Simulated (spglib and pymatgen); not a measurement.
Er(MnSn)₆: hexagonal, a = 5.6708 Å, b = 5.6708 Å, c = 9.1624 Å, α = 90.00°, β = 90.00°, γ = 120.00°.

Give the spacings of the planes (102) and (1 -1 2) and the angle between them.

d(102) = 3.350 Å, d(1 -1 2) = 3.350 Å, angle between normals 39.9°; both lie in the zone [2 0 -1].

Give the spacings of the planes (1 -2 3) and (1 -1 0) and the angle between them.

d(1 -2 3) = 2.078 Å, d(1 -1 0) = 4.911 Å, angle between normals 50.6°; both lie in the zone [331].

Compute d for (-1 0 2) and (-2 1 2) and their interplanar angle.

d(-1 0 2) = 3.350 Å, d(-2 1 2) = 2.411 Å, angle between normals 27.5°; both lie in the zone [-2 -2 -1].

Coordinates from mp-1103936 of the Materials Project (computed, not measured). By spglib and pymatgen, symprec 0.01 Å.
